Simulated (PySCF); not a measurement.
C₄H₅ClSi, SMILES C(#CC=C)[SiH2]Cl.

Geometry: PBE-D3(BJ)/def2-SVP. This is a generated structure with no PubChem entry under its InChIKey; it may be hypothetical.

Computed with PySCF with PBE-D3(BJ)/def2-SVP.

Frequencies are harmonic and unscaled.

A small imaginary wavenumber (i) marks a very flat motion, where grid noise or a shallow saddle decides the sign.

| mode | ν (cm⁻¹) | IR (km/mol) | moving atoms (share of kinetic energy) |
|---|---|---|---|
| 1 | 14i | 0.1 | C 43 %, H 40 %, Si 12 % |
| 2 | 57 | 0.7 | C 47 %, Cl 38 %, H 10 % |
| 3 | 124 | 3.8 | C 64 %, H 31 % |
| 4 | 182 | 3.4 | C 55 %, Cl 15 %, Si 15 %, H 14 % |
| 5 | 301 | 3.3 | C 80 %, Cl 11 % |
| 6 | 348 | 1.5 | C 66 %, H 33 % |
| 7 | 479 | 29.5 | C 49 %, Si 38 % |
| 8 | 536 | 65.2 | Si 41 %, Cl 35 %, C 18 % |
| 9 | 584 | 42.5 | H 71 %, Si 18 %, C 10 % |
| 10 | 594 | 20.8 | C 55 %, H 22 %, Si 20 % |
| 11 | 675 | 4.0 | H 55 %, C 45 % |
| 12 | 699 | 9.0 | H 81 %, C 18 % |
| 13 | 846 | 354.9 | H 89 %, Si 10 % |
| 14 | 907 | 33.1 | H 72 %, C 28 % |
| 15 | 913 | 121.5 | H 96 % |
| 16 | 958 | 28.6 | H 50 %, C 47 % |
| 17 | 961 | 14.0 | H 91 %, C 9 % |
| 18 | 1102 | 49.9 | C 60 %, H 38 % |
| 19 | 1252 | 3.4 | H 74 %, C 26 % |
| 20 | 1375 | 4.6 | H 81 %, C 19 % |
| 21 | 1623 | 9.4 | C 87 %, H 13 % |
| 22 | 2182 | 163.0 | H 68 %, C 30 % |
| 23 | 2188 | 92.7 | H 95 % |
| 24 | 2193 | 32.8 | C 70 %, H 30 % |
| 25 | 3071 | 3.3 | H 92 % |
| 26 | 3090 | 0.9 | H 94 % |
| 27 | 3196 | 1.4 | H 89 %, C 11 % |
